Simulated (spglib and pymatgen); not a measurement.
**Cs2AgAuCl6 in I4/mmm**

Space group I4/mmm (No. 139); a = 7.456 Å, b = 7.456 Å, c = 11.432 Å, α = 90.00°, β = 90.00°, γ = 90.00°

```
atom  site  symmetry       x       y       z
----  ----  --------  ------  ------  ------
Cs      4d      -4m2  0.0000  0.5000  0.2500
Ag      2b     4/mmm  0.0000  0.0000  0.5000
Au      2a     4/mmm  0.0000  0.0000  0.0000
Cl      4e       4mm  0.0000  0.0000  0.2899
Cl      8h      m.2m  0.2239  0.2239  0.0000
```

In the conventional cell, repeated periodically, the Ag atom at (0.0000, 0.0000, 0.5000) of the first cell is replaced by Sc; no atom relaxes.

Give the symmetry of the changed crystal and its independent sites.

Tetragonal, point group 4/mmm (order 16, from 16), Pearson symbol tP20. (No energy is implied.) Sites in one of the equivalent settings:

Space group P4/mmm (No. 123); a = b = 7.456 Å, c = 11.432 Å, α = β = γ = 90.00°

| atom | site | symmetry | x | y | z |
|---|---|---|---|---|---|
| Cs | 4i | 2mm. | 0.0000 | 0.5000 | 0.2500 |
| Ag | 1c | 4/mmm | 0.5000 | 0.5000 | 0.0000 |
| Au | 1a | 4/mmm | 0.0000 | 0.0000 | 0.0000 |
| Cl | 2g | 4mm | 0.0000 | 0.0000 | 0.2899 |
| Cl | 2h | 4mm | 0.5000 | 0.5000 | 0.2101 |
| Cl | 4j | m.2m | 0.2239 | 0.2239 | 0.0000 |
| Sc | 1b | 4/mmm | 0.0000 | 0.0000 | 0.5000 |
| Au | 1d | 4/mmm | 0.5000 | 0.5000 | 0.5000 |
| Cl | 4k | m.2m | 0.2761 | 0.2761 | 0.5000 |

The structure is the DFT-relaxed one (GGA, GGA+U or r2SCAN) of Materials Project entry mp-567776. By spglib and pymatgen, symprec 0.01 Å.
